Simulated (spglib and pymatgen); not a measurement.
## Tm$_{2}$Ti$_{2}$O$_{7}$: one structure

The cell below is in an arbitrary setting: basis, origin, orientation and order of atoms are not standard.

```xyz
22
Lattice="-1.5223 -1.2069 -6.8612 -9.3837 3.3813 1.4871 -2.8695 5.5985 3.3574" Properties=species:S:1:pos:R:3 pbc="T T T"
O     -6.5373     2.9902    -0.8121
O     -7.6973     2.5305    -4.1795
O     -6.6312     4.8167    -2.6503
O     -3.8340     3.9103    -0.0360
O     -9.1066     5.5594    -2.8619
O     -8.2160     6.2655     1.1521
O    -11.6330     5.8428    -2.3512
O     -4.4657     3.4095    -2.8832
O    -10.7424     6.5489     1.6627
O     -4.9525     1.5415    -4.6145
O    -10.4422     3.5196    -3.7445
O     -9.2822     3.9793    -0.3771
O     -5.9995     5.3175     0.1969
O     -2.6433     1.5871    -1.4292
Ti    -5.2326     4.3635    -1.3431
Ti    -3.0368     2.1677     0.4087
Ti    -9.1634     6.6576     2.8310
Ti    -3.7979     1.5643    -3.0219
Tm    -8.4898     3.2549    -2.2783
Tm    -9.9245     6.0541    -0.5996
Tm    -4.4715     4.9670     2.0874
Tm    -7.7286     3.8584     1.1523
```

Q: Find the space group, the conventional cell and the occupied Wyckoff positions.

A: Cubic, point group m-3m, Pearson symbol cF88; the primitive cell holds 22 atoms. Sites, in one of the equivalent choices of origin:

Space group Fd-3m, origin choice 1 (No. 227); a = 10.085 Å, b = 10.085 Å, c = 10.085 Å, α = 90.00°, β = 90.00°, γ = 90.00°

```
atom  site  symmetry       x       y       z
----  ----  --------  ------  ------  ------
Tm     16d      .-3m  0.6250  0.6250  0.6250
Ti     16c      .-3m  0.1250  0.1250  0.1250
O      48f      2.mm  0.0000  0.0000  0.2075
O       8b      -43m  0.5000  0.5000  0.5000
```

The structure is the DFT-relaxed one (GGA, GGA+U or r2SCAN) of Materials Project entry mp-38418. By spglib and pymatgen, symprec 0.01 Å.
